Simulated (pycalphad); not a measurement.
# Freezing of Al-Sn-Zn alloys with rising Sn

All values are pycalphad results on the COST 507 light-alloy database (1999) (1 atm), not direct measurements. The database dates from 1999; later assessments differ in places, in temperatures and in the compounds included. Amounts are mole fractions of atoms.

Scheil-Gulliver runs (no diffusion in the solid, steps of 2 K) beside full equilibrium.

| alloy | liquidus (K) | Scheil, half solid (K) | Scheil, 80 % solid (K) | Scheil, invariant end (K) | liquid left at that end | equilibrium solidus (K) |
|---|---|---|---|---|---|---|
| Al-2.83Sn-7.02Zn (at.%) | 893 | 870 | 826 | 471 | 0.03 | 471 |
| Al-4.25Sn-7.02Zn (at.%) | 887 | 861 | 812 | 471 | 0.05 | 471 |
| Al-8.49Sn-7.02Zn (at.%) | 872 | 843 | 767 | 471 | 0.10 | 471 |
